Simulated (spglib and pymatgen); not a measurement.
**Pr(NiGe)$_{2}$ structure problem**

```yaml
crystal:
  lattice:
    - [-2.07264, 2.07264, 4.90863]
    - [2.07264, -2.07264, 4.90863]
    - [2.07264, 2.07264, -4.90863]
  atoms:
    - { symbol: Pr, position: [0.00000, 0.00000, 0.00000] }
    - { symbol: Ni, position: [0.25000, 0.75000, 0.50000] }
    - { symbol: Ni, position: [0.75000, 0.25000, 0.50000] }
    - { symbol: Ge, position: [0.63449, 0.63449, 0.00000] }
    - { symbol: Ge, position: [0.36551, 0.36551, 0.00000] }
```

Task: Give the reciprocal lattice vectors (with 2π) and the volume of the Brillouin zone.

Result: rows in 1/Å:
```
0.0000  1.5157  0.6400
1.5157  0.0000  0.6400
1.5157  1.5157  0.0000
```

Zone volume 2.941 Å⁻³.

Task: Reduce the Γ-centred 8×8×8 Monkhorst–Pack mesh by symmetry and time reversal: how many points are left?

Result: 59 of 512.

The structure is the DFT-relaxed one (GGA, GGA+U or r2SCAN) of Materials Project entry mp-5819. Worked out with spglib and pymatgen to 0.01 Å.
